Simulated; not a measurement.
# SiNi in Pm-3m

Space group Pm-3m (No. 221); a = b = c = 2.8366 Å, α = β = γ = 90.00°

```tsv
atom	site	symmetry	x	y	z
Ni	1a	m-3m	0.0000	0.0000	0.0000
Si	1b	m-3m	0.5000	0.5000	0.5000
```

Task: Do the factor-group analysis of the Γ-point phonons.

Result: Point group m-3m, 2 atoms in the primitive cell, 6 modes. Γ = 2T1u. Acoustic: T1u. IR active: T1u. Raman active: none. Silent: none. (Labels as in phonopy's character tables, standard setting.)

The structure was relaxed: PBE, not spin-polarised, no dispersion term. This is a model phase: the elements were set into a structure type, and it need not exist. By spglib and pymatgen, symprec 0.01 Å.
